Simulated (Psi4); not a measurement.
cyanogen (C$_{2}$N$_{2}$), singlet, at a GFN2-xTB geometry. Base run: CCSD(T)/6-31G* (Psi4).

The Psi4 input:
```
memory 2 GB

molecule {
0 1
  N    -0.00000000   -0.00000000   -1.83510915
  C    -0.00000000   -0.00000000   -0.68909940
  C     0.00000000    0.00000000    0.68909940
  N     0.00000000    0.00000000    1.83510915
}

set basis 6-31g*

energy('ccsd(t)')
print_variables()
```

Variants of this job, named by their change:

| change | ΔE vs base (kcal/mol) | MP2 correlation (Eh) | CC correlation without the perturbative part (Eh) | basis functions |
|---|---|---|---|---|
| base | 0.000 | -0.57844 | -0.58082 | 60 |
| method = fno-ccsd(t) | 0.000 | -0.57844 | -0.58082 | 60 |
| method = mp2 | 18.54 | -0.57856 | - | 60 |
| puream = on | 10.54 | -0.56216 | -0.56582 | 56 |
| scf_type = pk; mp2_type = conv | 0.000 | -0.57844 | -0.58082 | 60 |
| method = omp2 | 11.46 | -0.57856 | - | 60 |
| freeze_core = on | 10.73 | -0.56090 | -0.56399 | 60 |
| method = cisd | 65.2 | -0.57844 | - | 60 |
| method = mp2.5 | 21.40 | -0.57856 | - | 60 |
| cc_type = df | -0.031 | -0.57856 | -0.58128 | 60 |
